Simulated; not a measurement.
# The stack of Hf2NOF MXene under 2H-MoS2, shifted by two thirds of the diagonal between two gates, part 2 of 2

Aim: screening and gap of the neutral stack of Hf2NOF MXene under 2H-MoS2, shifted by two thirds of the diagonal between oppositely charged gates.

Plane-wave DFT, PBE-D3(BJ), built-in PAW.

So far. Step 7 (Gated layer, displacement field 3.62 V/nm): There is no gap.

### 8. Gated layer, displacement field -1.81 V/nm

Contents of input.yaml:

```yaml
crystal:
  lattice:
    - [3.1734286977, 0.0, 0.0]
    - [-1.5867143488, 2.7482698693, 0.0]
    - [0.0, 0.0, 52.0036434318]
  atoms:
    - { symbol: F, position: [0.3333333333, 0.6666666667, 0.3951646201] }
    - { symbol: Hf, position: [0.6666666667, 0.3333333333, 0.42205534] }
    - { symbol: "N", position: [0.0, 0.0, 0.4464542301] }
    - { symbol: Hf, position: [0.3333333333, 0.6666666667, 0.4714463281] }
    - { symbol: O, position: [0.6666666667, 0.3333333333, 0.4908776143] }
    - { symbol: S, position: [0.0, 0.0, 0.5448819293] }
    - { symbol: Mo, position: [0.6666666667, 0.3333333333, 0.5748251197] }
    - { symbol: S, position: [0.0, 0.0, 0.6048353799] }
  periodic: [true, true, false]
  symmetry: { detect: true }
kpoints:
  mp_grid: { grid: [30, 30, 1] }
  band_path:
    path: [[0, 0, 0], [0.5, 0, 0], [0.33333333, 0.33333333, 0], [0, 0, 0]]
    npoints: 16
hamiltonian:
  xc: pbe
  dispersion: d3bj
scf:
  occupations: { method: fermi_dirac, width: 0.02585 }
  convergence: { dr2_threshold: 1.0e-10 }
output:
  forces: true
  eigenvalues: true
  dos: { projected: true, e_range: [-3, 3], de: 0.01 }
  write_potential: true
  write_density: true
  volumetric_format: npy
  elf: true
external_charges:
  - { charge: 0, barrier: 10, axis: 3, height: 33.954, sigma: 0.25 }
  - { charge: 0.008721, axis: 3, height: 35.454, sigma: 0.33 }
  - { charge: 0, barrier: 10, axis: 3, height: 18.05, sigma: 0.25 }
  - { charge: -0.008721, axis: 3, height: 16.55, sigma: 0.33 }
```

On the command line:

```console
> dft run input.yaml --threads 4 --pin off --max-ram 6144MiB --backend cpu --events-out ev --progress --plain --runs-dir out
```

Run time: 3.2 min. Hardware: 4 threads of Arm Neoverse V1, shared host; peak memory 2.1 GiB; 13 min of CPU time.

The density of states has structure finer than the step of the table below, so its rows give means over 0.1 eV, whole bins alone (the curve runs from -3 to 1.99 eV). Peaks (eV: height): -2.94: 7.02, 1.15: 12.7, 1.20: 10.6, 1.42: 8.21, 1.50: 8.48, 1.74: 10.7, 1.98: 7.89.

The density of states by energy, zero at the Fermi level; means over each step:

| energy (eV) | density of states (states/eV a cell) |
| --- | --- |
| -2.9 | 5.08 |
| -2.8 | 3.55 |
| -2.7 | 2.84 |
| -2.6 | 2.29 |
| -2.5 | 2.19 |
| -2.4 | 1.98 |
| -2.3 | 1.95 |
| -2.2 | 2.09 |
| -2.1 | 2.73 |
| -2.0 | 2.67 |
| -1.9 | 3.33 |
| -1.8 | 3.46 |
| -1.7 | 3.31 |
| -1.6 | 3.52 |
| -1.5 | 3.22 |
| -1.4 | 2.78 |
| -1.3 | 2.43 |
| -1.2 | 2.24 |
| -1.1 | 2.07 |
| -1.0 | 1.32 |
| -0.9 | 1.12 |
| -0.8 | 1.15 |
| -0.7 | 1.19 |
| -0.6 | 1.29 |
| -0.5 | 1.58 |
| -0.4 | 1.22 |
| -0.3 | 0.939 |
| -0.2 | 0.746 |
| -0.1 | 1.15 |
| 0.0 | 1.20 |
| 0.1 | 1.26 |
| 0.2 | 1.23 |
| 0.3 | 1.32 |
| 0.4 | 1.88 |
| 0.5 | 1.88 |
| 0.6 | 1.38 |
| 0.7 | 1.69 |
| 0.8 | 1.74 |
| 0.9 | 2.79 |
| 1.0 | 4.44 |
| 1.1 | 7.13 |
| 1.2 | 7.44 |
| 1.3 | 3.35 |
| 1.4 | 5.93 |
| 1.5 | 7.21 |
| 1.6 | 6.27 |
| 1.7 | 6.91 |
| 1.8 | 6.05 |
| 1.9 | 5.52 |

There is no gap.

### 9. The series together

This step: plane-wave DFT, PBE-D3(BJ), built-in PAW; response to a displacement field between two gates.

The potential behind each gate is read from every run and counted from the uncharged case.

This step gave:

```yaml
electrostatic_distance_between_the_gates: 8.257 Å
geometric_distance_between_the_gates: 18.90 Å
```

Electron's potential behind the upper gate less behind the lower, less the value without field. The step of the electron's potential energy between the gates by displacement field D/eps0:

| displacement field D/eps0 (V/nm) | step of the electron's potential energy between the gates (eV) |
| --- | --- |
| -1.81 | -1.50 |
| 0.00 | 0 |
| 0.90 | 0.749 |
| 1.81 | 1.50 |
| 2.71 | 2.24 |
| 3.62 | 2.98 |

By hand: 3.62 V/nm over the 18.90 Å between the sheets would give 6.84 V in vacuum; the run has 2.98 V, as over 8.24 Å.

### 10. Varying the input

This step: plane-wave DFT, PBE-D3(BJ), built-in PAW.

An input spoilt on purpose, to show how the run answers: it repeats the earlier run at 0.905 V/nm with scf.max_iter to 1.

input.yaml: that of step 8 with these lines changed.

```diff
@@ -27,2 +27,3 @@
   convergence: { dr2_threshold: 1.0e-10 }
+  max_iter: 1
 output:
@@ -30,3 +31,2 @@
   eigenvalues: true
-  dos: { projected: true, e_range: [-3, 3], de: 0.01 }
   write_potential: true
@@ -34,7 +34,6 @@
   volumetric_format: npy
-  elf: true
 external_charges:
   - { charge: 0, barrier: 10, axis: 3, height: 33.954, sigma: 0.25 }
-  - { charge: 0.008721, axis: 3, height: 35.454, sigma: 0.33 }
+  - { charge: -0.004361, axis: 3, height: 35.454, sigma: 0.33 }
   - { charge: 0, barrier: 10, axis: 3, height: 18.05, sigma: 0.25 }
-  - { charge: -0.008721, axis: 3, height: 16.55, sigma: 0.33 }
+  - { charge: 0.004361, axis: 3, height: 16.55, sigma: 0.33 }
```

Elapsed: 46 s, on 4 threads; peak memory 1.9 GiB.

The run stopped without converging, so none of its numbers is a property of the system.

The program's message: “Error: did not converge after 1 iterations: dr2 = 2.77e1 (threshold 1.00e-10), under the density mixer `msr1`, which `scf.mixing.algorithm: auto` chose by the deck's other keys (type `scf.mixing.algor …”

The fault put into the input: too few SCF iterations.

### 11. A changed input

Another changed input: it repeats the earlier run at 0.905 V/nm with scf.occupations.method from fermi_dirac to cold and scf.occupations.width from 0.02585 to 0.3.

input.yaml: that of step 10 with these lines changed.

```diff
@@ -25,5 +25,4 @@
 scf:
-  occupations: { method: fermi_dirac, width: 0.02585 }
+  occupations: { method: cold, width: 0.3 }
   convergence: { dr2_threshold: 1.0e-10 }
-  max_iter: 1
 output:
```

Wall time 2.8 min (4 threads); peak memory 2 GiB.

| quantity | this run | earlier run | difference |
| --- | --- | --- | --- |
| potential beyond the upper barrier and gate, less the barrier, from the Fermi level (eV) | 5.881 | 5.300 | 0.58 |

It moves by +0.581 eV.

The change shows in the results, which are not taken further.

### 12. Outcome

| Quantity | Value |
| --- | --- |
| gap with uncharged gates | none |
| electrostatic distance between the gates | 8.26 Å |
| geometric distance between the gates | 18.9 Å |
| gap at 3.62 V/nm | none |

**Reading.** The stack has no gap, with or without a field of 3.6 V/nm. The layers screen the field: the voltage is that of a vacuum gap 10.6 Å narrower than the real distance. The gates are charged sheets behind model barriers, not atoms. Gaps are the smaller of those on the path and on the mesh; band edges between these points would make them smaller still. The main runs have no spin polarisation; a magnetic state could lie lower and would change these results. Spin-orbit coupling is left out, which matters for the bands of elements this heavy. The MXene's terminations sit over the metal atoms of its far layer; the site over carbon or nitrogen, which some compounds prefer, was not run.

[Logs are printed without paths, hosts, clocks, repeated set-up lines and the standing remarks that a program may print on its own settings, such as how far it seeks lower states.]

[Hosts, paths, dates, database ids (printed as entryN), source tags and the programs' standing remarks are cut or masked in the printed files.]

[Maps of the electrostatic potential energy from the program leave out the sawtooth potential of an applied field or a dipole correction, so their vacuum need not be flat; planar profiles and work functions include it.]
